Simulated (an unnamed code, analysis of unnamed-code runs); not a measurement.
# As_Te under the (001) surface of LaTeCl: energy against depth, part 2 of 3

Question: does neutral As_Te prefer the (001) surface of LaTeCl or the inside, and by how much? The same defect is put at one site in each of several layers from the top towards the middle of one slab. Model: a cell of 48 host atoms with 1 Te taken out and 1 As put in.

unnamed code; plane-wave PAW DFT, PBE and LDA; a slab with vacuum, neutral defects.

So far. Step 2 (The clean slab): On a dense mesh the slab's energy differs by 1 meV an atom, so the sampling is kept; the layers are compared at one sampling, where most of this error should cancel, which was not tested. Step 3 (Does the supercell reconstruct?): Atoms end at most 0.00 Å from the small cell's positions, so the small cell's structure is at least a local minimum.

## (4) The defect, layer by layer

Level of this step: plane-wave PAW DFT, PBE, periodic cell with vacuum; relaxation of a neutral defect in a slab (unnamed code).

Each layer's defect is relaxed from random displacements. Layer 1 is shown in full.

Contents of layer1_M1.relax/input.yaml:

```yaml
crystal:
  lattice:
    - [9.11042, 0.0, 0.0]
    - [0.0, 9.11042, 0.0]
    - [0.0, 0.0, 27.0]
  atoms:
    - { symbol: La, position: [0.50041705, 0.25005609, 0.27151479] }
    - { symbol: La, position: [0.25037824, 0.50002987, 0.4195324] }
    - { symbol: La, position: [0.50023693, 0.24992929, 0.57969216] }
    - { symbol: La, position: [0.25017906, 0.49990794, 0.72771671] }
    - { symbol: Te, position: [0.50034957, 0.25001118, 0.45722704] }
    - { symbol: Te, position: [0.25047023, 0.50002963, 0.23001735] }
    - { symbol: Te, position: [0.50018669, 0.24988403, 0.76921604] }
    - { symbol: Te, position: [0.25026055, 0.49992586, 0.54200232] }
    - { symbol: Cl, position: [0.50040923, 0.50003711, 0.34523919] }
    - { symbol: Cl, position: [0.25039935, 0.25003357, 0.34523576] }
    - { symbol: Cl, position: [0.50020044, 0.49991127, 0.6539954] }
    - { symbol: Cl, position: [0.25019987, 0.24990769, 0.65399763] }
    - { symbol: La, position: [0.5004345, 0.75005687, 0.27151574] }
    - { symbol: La, position: [0.25037212, 1.00002428, 0.41953783] }
    - { symbol: La, position: [0.50024289, 0.74992744, 0.57969576] }
    - { symbol: La, position: [0.25015759, 0.9998927, 0.72772062] }
    - { symbol: Te, position: [0.50035469, 0.75000762, 0.45723168] }
    - { symbol: Te, position: [0.25045498, 1.00002425, 0.2300183] }
    - { symbol: As, position: [0.50018626, 0.74990106, 0.76922091] }
    - { symbol: Te, position: [0.25026149, 0.99994946, 0.54200288] }
    - { symbol: Cl, position: [0.50040148, 1.00004116, 0.34524082] }
    - { symbol: Cl, position: [0.25041261, 0.75003509, 0.34523822] }
    - { symbol: Cl, position: [0.50018694, 0.99991364, 0.65399217] }
    - { symbol: Cl, position: [0.25020243, 0.74990455, 0.6539945] }
    - { symbol: La, position: [1.00042527, 0.25004885, 0.27151434] }
    - { symbol: La, position: [0.75038113, 0.50003031, 0.4195359] }
    - { symbol: La, position: [1.00023058, 0.24991759, 0.5796994] }
    - { symbol: La, position: [0.75017211, 0.4998823, 0.72771994] }
    - { symbol: Te, position: [1.00033903, 0.25001129, 0.45722587] }
    - { symbol: Te, position: [0.75045087, 0.50002286, 0.2300156] }
    - { symbol: Te, position: [1.00018521, 0.24987801, 0.76922283] }
    - { symbol: Te, position: [0.7502816, 0.49994156, 0.54200468] }
    - { symbol: Cl, position: [1.00040477, 0.5000448, 0.34523373] }
    - { symbol: Cl, position: [0.75041072, 0.2500409, 0.34523339] }
    - { symbol: Cl, position: [1.00019639, 0.49990231, 0.65399803] }
    - { symbol: Cl, position: [0.7501992, 0.24990326, 0.6539912] }
    - { symbol: La, position: [1.00042471, 0.75004534, 0.27151147] }
    - { symbol: La, position: [0.75038058, 1.00003993, 0.41953083] }
    - { symbol: La, position: [1.00024362, 0.74991838, 0.57969456] }
    - { symbol: La, position: [0.7501584, 0.99990107, 0.72771496] }
    - { symbol: Te, position: [1.00034695, 0.75001144, 0.45722631] }
    - { symbol: Te, position: [0.75046241, 1.00003557, 0.23001651] }
    - { symbol: Te, position: [1.00017733, 0.74987634, 0.76921412] }
    - { symbol: Te, position: [0.7502683, 0.99993377, 0.54199668] }
    - { symbol: Cl, position: [1.0004086, 1.00003087, 0.34523216] }
    - { symbol: Cl, position: [0.75040386, 0.75003568, 0.34523536] }
    - { symbol: Cl, position: [1.00019512, 0.99990448, 0.65399414] }
    - { symbol: Cl, position: [0.75020288, 0.74990827, 0.65399459] }
basis:
  ecutwfc: 420
  xc_grid: 2
hamiltonian:
  xc: pbe
kpoints:
  mp_grid: { grid: [2, 2, 1] }
magnetization:
  spin_polarized: true
  initial_magnetization: 1
  spin_locking: { lock_magnetization: hard }
scf:
  occupations: { method: fermi_dirac, width: 0.01 }
  max_iter: 100
output:
  forces: true
relax:
  f_tol: 0.03
  max_steps: 90
  random_displacement: { amplitude: 0.05, seed: 3100 }
```

On the command line:

```bash
$ dft run input.yaml --threads 8 --pin off --max-ram 18841MiB --backend cpu --events-out ev --progress --plain --runs-dir out
```

Numbers of over 12 decimals in the logs are rounded to 6 here.

What it wrote:

```text
[...]
Warning: where an SCF of this run starts from atoms to list the orders of its open shells, La (sites 0, 1, 2, 3, 12, 13, 14, 15, 24, 25, 26, 27, 36, 37, 38, 39, from 0) starts with 0.13 μB on its 4f shell, in the place of the 0.02 μB that the deck gives it: [...]
[...]
Crystal: 48 atoms, lattice volume = 2240.993 Å³
Basis set: ecut = 420 eV, 43791 PW (Γ), exchange–correlation on 128×128×384 points (8 copies of the dense FFT grid, shifted against one another)
Bands: 327, of which v1, the nominal top of the filled ones, is band 272 counted from 1 (271 counted from 0)
Symmetry: 1 space group operations
k-points: 4
[...]
Starting moments: Σ|m| = 1 μB on 48 of 48 sites
[...]
SCF iter   1: F=—  HF=-226896.550326 eV  |F-HF|=—  |Δ(HF+E_count)|=         —  Δρ=1.13e-2 (↑1.13e-2 ↓8.96e-3)  dr2=1.69e1  dr2_m=3.52e-1  M=1.000 μB ∫|m|=1.073 μB  β_m=0.30  ethr=3.10e-3  ⟨swp⟩=10.4  Hψ=10374  notcnv=0  defer=52
[...]
spin=Collinear: Resta preconditioning applied to the charge; magnetization (m = ρ↑ − ρ↓) channel mixes plain (no charge-response kernel on spin).
SCF iter   2: F=—  HF=-226909.336875 eV  |F-HF|=—  |Δ(HF+E_count)|=    1.28e1  Δρ=7.46e-3 (↑7.46e-3 ↓6.34e-3)  dr2=6.75e0  dr2_m=1.77e-1  M=1.000 μB ∫|m|=1.072 μB  β_m=0.55  ethr=3.10e-3  ⟨swp⟩=5.1  Hψ=3881  notcnv=0  defer=288
[...]
SCF iter   9: F=-226917.638570 eV  HF=-226917.638575 eV  |F-HF|=4.97e-6  |Δ(HF+E_count)|=   6.07e-5  Δρ=9.32e-6 (↑9.32e-6 ↓8.26e-6)  dr2=1.42e-5  dr2_m=7.66e-8  M=1.000 μB ∫|m|=1.086 μB  ethr=4.14e-9  ⟨swp⟩=3.1  Hψ=10393  notcnv=0
SCF 1 converged in 9 iterations: F = -226917.638570 eV  dr2 = 1.42e-5
[...]
relax step   1: F+E_penalty+E_count = -226917.63856962 eV  Δ(F+E_penalty+E_count) = +0.000e0 eV  max|allowed force component| = 8.687e-1 eV/Å  Δτ_max = 0.0000 Å  (9 SCF iters, dr2 threshold 2.25e-5 eV, accepted)
[...]
relax step   2: F+E_penalty+E_count = -226917.97042541 eV  Δ(F+E_penalty+E_count) = -3.319e-1 eV  max|allowed force component| = 3.304e-1 eV/Å  Δτ_max = 0.1950 Å  (7 SCF iters, dr2 threshold 4.72e-5 eV, accepted)
[...]
relax step   4: F+E_penalty+E_count = -226918.04239950 eV  Δ(F+E_penalty+E_count) = -5.024e-3 eV  max|allowed force component| = 4.184e-2 eV/Å  Δτ_max = 0.0617 Å  (8 SCF iters, dr2 threshold 1.66e-6 eV, accepted)
[...]
relax step   5: F+E_penalty+E_count = -226918.04329190 eV  Δ(F+E_penalty+E_count) = -8.924e-4 eV  max|allowed force component| = 2.288e-3 eV/Å  Δτ_max = 0.0156 Å  (7 SCF iters, accepted)
NSCF: frozen V_eff on 4 k-points
[...]
SCF converged after 7 iterations
Stability checked in part: among states of this total moment the steps that led to this state did not find it unstable. No probe was made; neither looks for a lower state of another moment (fixed_total_moment; see scf.lower_state_search)
Magnetization: 1.0000 μB (272.0000 up, 271.0000 down)
Absolute magnetization: 1.0868 μB (∫|ρ↑−ρ↓|, with the PAW one-centre terms)
[...]
Per-site moments (μB) at R_I (Å): [(3.534656522163022e-6, 1.247122), (0.00010308, 1.251944), (0.00420219, 1.251138), [... 45 left out ...]
Free energy (F): -226918.043292 eV
[...]
Internal energy: -226918.043292 eV  (E = F + TS)
E sigma→0 (E₀):  -226918.043292 eV
Fermi energy:    3.864545 (↑ 3.954625, ↓ 3.863893) eV
[...]
--- Forces (eV/Å), atoms counted from 1 ---
  atom   1  La     0.00063761    -0.00034029    -0.00144653
  atom   2  La    -0.00000142    -0.00003081    -0.00062576
  [... 1 atom left out ...]
  atom   4  La    -0.00121160    -0.00065251     0.00106938
  [... 2 atoms left out ...]
  atom   7  Te     0.00018391    -0.00001137     0.00031955
  [... 3 atoms left out ...]
  atom  11  Cl    -0.00032154     0.00192113     0.00032600
  [... 4 atoms left out ...]
  atom  16  La    -0.00174021     0.00094154     0.00140740
  [... 2 atoms left out ...]
  atom  19  As    -0.00001458    -0.00007477     0.00008231
  [... 3 atoms left out ...]
  atom  23  Cl     0.00037536    -0.00228766     0.00037057
  atom  24  Cl     0.00186426     0.00020222     0.00058691
  [... 3 atoms left out ...]
  atom  28  La     0.00100306    -0.00170470     0.00101100
  [... 11 atoms left out ...]
  atom  40  La     0.00162030     0.00224618     0.00082455
  [... 7 atoms left out ...]
  atom  48  Cl    -0.00226993    -0.00046603    -0.00003014
  max |Σ_I F_I| component: 1.66e-4 eV/Å
--- Band table (eV; the first three rows and the last of 8) ---
[...]
[... further k-points left out ...]
--- Relaxed structure (5 steps of the walk, 5 accepted, 0 SCFs on fresh bases) ---
  F+E_penalty+E_count = -226918.04329190 eV   max|allowed force component| = 2.288e-3 eV/Å
  atoms:
    - { symbol: La, position: [0.500520, 0.250084, 0.271513] }
    - { symbol: La, position: [0.250436, 0.499976, 0.419526] }
    [... 1 atom left out ...]
    - { symbol: La, position: [0.251759, 0.501266, 0.727971] }
    [... 2 atoms left out ...]
    - { symbol: Te, position: [0.500498, 0.250042, 0.769803] }
    [... 3 atoms left out ...]
    - { symbol: Cl, position: [0.500550, 0.500223, 0.653774] }
    [... 4 atoms left out ...]
    - { symbol: La, position: [0.251779, 0.998803, 0.727968] }
    [... 2 atoms left out ...]
    - { symbol: As, position: [0.500506, 0.750047, 0.755707] }
    [... 3 atoms left out ...]
    - { symbol: Cl, position: [0.500495, 0.999899, 0.653772] }
    - { symbol: Cl, position: [0.250694, 0.750023, 0.653773] }
    [... 3 atoms left out ...]
    - { symbol: La, position: [0.749280, 0.501305, 0.727970] }
    [... 11 atoms left out ...]
    - { symbol: La, position: [0.749247, 0.998757, 0.727974] }
    [... 7 atoms left out ...]
    - { symbol: Cl, position: [0.750366, 0.750081, 0.653775] }
```

It took 11 min on 8 threads of Arm Neoverse V1, shared host; peak memory 14 GiB; 82 min of CPU time.

Relaxation path:

| step | energy less that of the first step (eV) | largest force component (eV/Å) |
| --- | --- | --- |
| 1 | 0.0000 | 0.8687 |
| 2 | -0.3319 | 0.3304 |
| 3 | -0.3988 | 0.1160 |
| 4 | -0.4038 | 0.0418 |
| 5 | -0.4047 | 0.0023 |

The atoms that moved most (Å, from the sites as typed, ahead of the random displacement, the mean shift of all atoms taken out):

| atom | dx | dy | dz | length |
| --- | --- | --- | --- | --- |
| As19 | 0.001 | 0.000 | -0.358 | 0.358 |
| Te43 | 0.001 | 0.001 | 0.023 | 0.023 |
| Te7 | 0.001 | 0.001 | 0.023 | 0.023 |
| La4 | 0.012 | 0.012 | 0.014 | 0.022 |
| La16 | 0.013 | -0.011 | 0.014 | 0.022 |
| La28 | -0.010 | 0.012 | 0.014 | 0.021 |
| La40 | -0.010 | -0.011 | 0.014 | 0.021 |
| La27 | 0.001 | 0.000 | 0.020 | 0.020 |

Neighbours of As19 at the end:

| atom | distance (Å) |
| --- | --- |
| La40 | 3.291 |
| La16 | 3.291 |
| La28 | 3.291 |
| La4 | 3.291 |
| Cl24 | 3.571 |
| Cl11 | 3.571 |
| Cl48 | 3.572 |
| Cl23 | 3.572 |

All relaxations:

| layer | depth (Å) | moment (μB) | outcome | structures computed | largest displacement from the input (Å) | time |
| --- | --- | --- | --- | --- | --- | --- |
| 1 | 0.00 | 1 | converged | 5 | 0.36 | 11 min |
| 2 | 6.13 | 1 | converged | 4 | 0.15 | 9.4 min |

The relaxation ends 8.4 meV an atom lower than the displaced start, with a largest force component of 0.0023 eV/Å.

## (5) Energies and states

Single points on the relaxed structures give the energies, all at one sampling, and show where the defect's states lie.

Contents of layer2_M1.point.pbe/input.yaml:

```yaml
crystal:
  lattice:
    - [9.11042, 0.0, 0.0]
    - [0.0, 9.11042, 0.0]
    - [0.0, 0.0, 27.0]
  atoms:
    - { symbol: La, position: [0.49969068, 0.25259096, 0.27259373] }
    - { symbol: La, position: [0.24883841, 0.50157999, 0.41875096] }
    - { symbol: La, position: [0.50746901, 0.2553783, 0.57895432] }
[... 11 atom lines left out ...]
    - { symbol: La, position: [0.50701451, 0.74251709, 0.57852444] }
[... 10 atom lines left out ...]
    - { symbol: La, position: [0.74873174, 0.50240075, 0.42511945] }
    - { symbol: La, position: [0.99392141, 0.25554088, 0.57920196] }
[... 4 atom lines left out ...]
    - { symbol: As, position: [0.75198688, 0.4970277, 0.54495399] }
[... 6 atom lines left out ...]
    - { symbol: La, position: [0.99449773, 0.74238637, 0.57877741] }
[... 8 atom lines left out ...]
    - { symbol: Cl, position: [0.75091561, 0.74724812, 0.65344892] }
basis:
  ecutwfc: 420
  xc_grid: 2
hamiltonian:
  xc: pbe
kpoints:
  mp_grid: { grid: [2, 2, 1] }
magnetization:
  spin_polarized: true
  initial_magnetization: 1
  spin_locking: { lock_magnetization: hard }
scf:
  occupations: { method: fermi_dirac, width: 0.01 }
  max_iter: 80
output:
  forces: true
  eigenvalues: true
  eigenstates: { localisation: true }
  populations: true
checkpoint:
  write: "../layer2_M1.point.pbe.run"
  compress: false
  write_wavefunctions: false
  write_every: 100000
```

What it wrote:

```text
[...]
La: projections on atomic orbitals take those of the free atom [Kr 4d10] 4f0 5s2 5p6 5d1 6s2, of charge +0.00 (hamiltonian.pseudopotentials.projection_atoms); the dataset's partial waves leave at most 1.9e-5 of an orbital's norm unspanned inside its sphere
[...]
Crystal: 48 atoms, lattice volume = 2240.993 Å³
Basis set: ecut = 420 eV, 43791 PW (Γ), exchange–correlation on 128×128×384 points (8 copies of the dense FFT grid, shifted against one another)
Bands: 327, of which v1, the nominal top of the filled ones, is band 272 counted from 1 (271 counted from 0)
Symmetry: 1 space group operations
[...]
k-points: 4
[...]
Starting moments: Σ|m| = 1 μB on 48 of 48 sites
[...]
SCF iter   1: F=—  HF=-226896.990424 eV  |F-HF|=—  |Δ(HF+E_count)|=         —  Δρ=1.13e-2 (↑1.13e-2 ↓8.42e-3)  dr2=1.72e1  dr2_m=2.73e-1  M=1.000 μB ∫|m|=1.040 μB  β_m=0.30  ethr=3.10e-3  ⟨swp⟩=10.6  Hψ=10491  notcnv=0  defer=23
[...]
SCF iter  12: F=-226918.079915 eV  HF=-226918.079915 eV  |F-HF|=8.73e-9  |Δ(HF+E_count)|=   1.42e-7  Δρ=4.16e-7 (↑4.04e-7 ↓4.16e-7)  dr2=1.89e-8  dr2_m=2.57e-10  M=1.000 μB ∫|m|=1.049 μB  ethr=1.84e-11  ⟨swp⟩=40.0  Hψ=22919  notcnv=0
SCF 1 converged in 12 iterations: F = -226918.079915 eV  dr2 = 1.89e-8
[...]
SCF converged after 12 iterations
[...]
Magnetization: 1.0000 μB (272.0000 up, 271.0000 down)
Absolute magnetization: 1.0479 μB (∫|ρ↑−ρ↓|, with the PAW one-centre terms)
[...]
Per-site moments (μB) at R_I (Å): [(0.000198318, 1.245994), (0.00355495, 1.238746), (0.00687677, 1.235847), [... 45 left out ...]
Free energy (F): -226918.079915 eV
[...]
Internal energy: -226918.079378 eV  (E = F + TS)
E sigma→0 (E₀):  -226918.079647 eV
Entropy (-TS):   -0.000537 eV (-0.011 meV/atom)
Fermi energy:    3.605608 (↑ 3.949643, ↓ 3.605608) eV
[...]
--- Forces (eV/Å), atoms counted from 1 ---
  atom   1  La    -0.00229010    -0.00059980     0.00334827
  atom   2  La     0.00523413     0.00187276     0.00969596
  atom   3  La    -0.00220024    -0.00319427    -0.00867658
  [... 7 atoms left out ...]
  atom  11  Cl     0.00530343     0.00223607     0.00292695
  [... 3 atoms left out ...]
  atom  15  La    -0.00310446     0.00505166    -0.00481530
  [... 10 atoms left out ...]
  atom  26  La    -0.00257775    -0.00445533     0.01729374
  atom  27  La     0.00362443     0.00014479    -0.00919621
  [... 4 atoms left out ...]
  atom  32  As    -0.00823253     0.00766669    -0.00521891
  [... 2 atoms left out ...]
  atom  35  Cl    -0.00257070     0.00115524     0.00644075
  atom  36  Cl    -0.00020161     0.00393112     0.00511357
  [... 2 atoms left out ...]
  atom  39  La     0.00093178     0.00027505    -0.00418336
  [... 8 atoms left out ...]
  atom  48  Cl    -0.00213903    -0.00431274     0.00122932
  max |Σ_I F_I| component: 7.82e-6 eV/Å
--- Band table (eV; the first three rows and the last of 8) ---
[...]
[... further k-points left out ...]
--- Löwdin populations: 48 sites ---
  site symbol       q [e]    m [muB]
     0     La     10.3212     0.0001
     1     La     10.4743     0.0038
     2     La     10.4556     0.0066
  [... 7 atoms left out ...]
    10     Cl      7.2007     0.0056
  [... 3 atoms left out ...]
    14     La     10.4533     0.0097
  [... 10 atoms left out ...]
    25     La     10.4614     0.0493
    26     La     10.4563     0.0039
  [... 4 atoms left out ...]
    31     As     15.4688     0.4327
  [... 2 atoms left out ...]
    34     Cl      7.1988     0.0048
    35     Cl      7.1979     0.0044
  [... 2 atoms left out ...]
    38     La     10.4550     0.0080
  [... 8 atoms left out ...]
    47     Cl      7.2014     0.0059
  spilling = 0.001951 (of n_electrons = 543.000000)
```

The job ended after 3.9 min (8 threads; peak memory 13 GiB; 31 min of CPU time).

The column dr2 measures how far the density is from self-consistency, as an energy; F and HF (Harris–Foulkes) agree once it is small.

(Part 2 of 3 ends here.)

[Logs are printed without paths, hosts, clocks, repeated set-up lines and the standing remarks that a program may print on its own settings, such as how far it seeks lower states.]

[Hosts, paths, dates, database ids (printed as entryN), source tags and the programs' standing remarks are cut or masked in the printed files.]

[Maps of the electrostatic potential energy from the unnamed code leave out the sawtooth potential of an applied field or a dipole correction, so their vacuum need not be flat.]
